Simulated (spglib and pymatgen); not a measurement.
Simulated powder pattern, Cu Kα, λ = 1.54184 Å (kinematic, ideal powder, no thermal factors, no anomalous dispersion; the 14 strongest lines at most, above 1 %, up to 2θ = 90°):

```tsv
2θ (°)	I/Imax (%)
18.49	13
21.98	5.5
25.43	23
27.07	26
28.87	100
37.48	16
44.83	19
48.96	21
53.15	22
54.20	15
68.54	7.2
72.89	12
74.27	7.5
85.69	7.8
```

### Question
Which structure gives this pattern?
A. SrCa3, I4/mmm (No. 139), a = b = 5.7321 Å, c = 11.3279 Å, α = β = γ = 90.00°
B. Sr3Ca, P6₃/mmc (No. 194), a = b = 8.4381 Å, c = 6.8908 Å, α = β = 90.00°, γ = 120.00°
C. SrCa3, P6₃/mmc (No. 194), a = b = 8.0878 Å, c = 6.5881 Å, α = β = 90.00°, γ = 120.00°
D. SrMg2, R-3m, hexagonal axes (No. 166), a = b = 6.3583 Å, c = 16.1324 Å, α = β = 90.00°, γ = 120.00°

### Answer
C, SrCa3, P6₃/mmc (No. 194), a = b = 8.0878 Å, c = 6.5881 Å, α = β = 90.00°, γ = 120.00°

Other candidates: SrCa3, DFT-relaxed, Materials Project mp-1187169; SrMg2, DFT-relaxed, Materials Project mp-1094310; Sr3Ca, DFT-relaxed, Materials Project mp-1187116.

Structure: Materials Project mp-1187176, relaxed with DFT. Analysis: spglib and pymatgen, 0.01 Å.
